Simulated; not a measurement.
**Slip systems of SiC (zinc blende, 3C)**

Method: PBE (plane waves to 420 eV, PAW).

Tilted periodic cells with one fault, atoms relaxed along the normal alone, height of the stack held; peaks read from 12 or 18 points a line.

Scalar-relativistic, no spin-orbit coupling.

```
plane, cut and direction                                                                        highest fault energy (J/m²)
----------------------------------------------------------------------------------------------  ---------------------------
{100}, gap 1.09 Å, along <100>                                                                                            ?
{110}, gap 1.55 Å, along <001>                                                                                            ?
{110}, gap 1.55 Å, along 1/2<110>                                                                                      4.92
{100}, gap 1.09 Å, along 1/2<110> (one of the two unlike <110> directions of this polar plane)                         6.97
```

Question: Some entries are withheld; supply them.

Answer: 
- {100}, gap 1.09 Å, along <100>, highest fault energy (J/m²): 6.63
- {110}, gap 1.55 Å, along <001>, highest fault energy (J/m²): 7.46
